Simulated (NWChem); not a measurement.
Two isomers of C₂H₄FNOSi, each optimised at PBE0/def2-SVP with NWChem. Flexible species stand in one conformer each, which need not be the lowest. 

A: C#C[Si@](N)(O)F
B: C(F)[Si@H]1N=CO1

**Question.** Which is lower in energy, by how much, and how do their other properties compare?

**Answer.** A is lower by 55.5 kcal/mol in electronic energy; with zero-point energies, B − A = 55.9 kcal/mol.
```
                                       A      B
---------------------------------  -----  -----
highest occupied level (eV)        -7.72  -7.87
orbital gap (eV)                    7.86   7.55
dipole (D)                          2.60   1.74
highest harmonic frequency (cm⁻¹)   3924   3152
zero-point energy (kcal/mol)        39.8   40.2
```
